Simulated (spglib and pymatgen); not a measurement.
```cif
data_H12O20P4Zr2
_chemical_formula_sum 'Zr2 H12 P4 O20'
_space_group_name_H-M_alt 'P21'
_space_group_IT_number 4
_space_group_name_Hall 'P 2yb'
_cell_length_a 5.46576
_cell_length_b 6.69722
_cell_length_c 12.54046
_cell_angle_alpha 90.000
_cell_angle_beta 99.413
_cell_angle_gamma 90.000
loop_
_atom_site_label
_atom_site_type_symbol
_atom_site_symmetry_multiplicity
_atom_site_Wyckoff_symbol
_atom_site_fract_x
_atom_site_fract_y
_atom_site_fract_z
_atom_site_occupancy
Zr1 Zr 2 a 0.19760 0.24720 0.87330 1
H1 H 2 a 0.49800 0.14020 0.32450 1
H2 H 2 a 0.39760 0.28090 0.54730 1
H3 H 2 a 0.84560 0.30810 0.29730 1
H4 H 2 a 0.04790 0.34560 0.60060 1
H5 H 2 a 0.14430 0.66040 0.60140 1
H6 H 2 a 0.00110 0.90570 0.52310 1
P1 P 2 a 0.75860 0.24700 0.05860 1
P2 P 2 a 0.35420 0.82500 0.30480 1
O1 O 2 a 0.06720 0.74920 0.02690 1
O2 O 2 a 0.80730 0.43170 0.13350 1
O3 O 2 a 0.80510 0.05990 0.12990 1
O4 O 2 a 0.51260 0.74900 0.00020 1
O5 O 2 a 0.08590 0.75590 0.27080 1
O6 O 2 a 0.46000 0.25710 0.76590 1
O7 O 2 a 0.34130 0.06060 0.30890 1
O8 O 2 a 0.56860 0.23490 0.57820 1
O9 O 2 a 0.78300 0.28640 0.36530 1
O10 O 2 a 0.12110 0.41640 0.54430 1
```

### Question
Decompose the zone-centre vibrations into irreducible representations and say which are IR or Raman active.

### Answer
Point group 2, 38 atoms in the primitive cell, 114 modes. Γ = 57A + 57B. Acoustic: A + 2B. IR active: 56A + 55B. Raman active: 56A + 55B. Silent: none. (Labels as in phonopy's character tables, standard setting.)

### Question
Which tensor components does the point group allow?

### Answer
```
Item                                                                                                        Result
------------------------  ----------------------------------------------------------------------------------------
Point group                                                                                                      2
Centre of inversion                                                                                             no
Chiral (Sohncke) group                                                                                         yes
Spontaneous polarisation                                                                     allowed, components y
Dielectric tensor                                                       4 independent; non-zero ε11, ε22, ε33, ε13
Piezoelectric tensor                                8 independent; non-zero d14, d16, d21, d22, d23, d25, d34, d36
Elastic tensor            13 independent; non-zero C11, C12, C13, C15, C22, C23, C25, C33, C35, C44, C46, C55, C66
```

(Cartesian frame: b along y, a along x; Voigt indices.)

The structure is the DFT-relaxed one (GGA, GGA+U or r2SCAN) of Materials Project entry mp-697914. By spglib and pymatgen, symprec 0.01 Å.
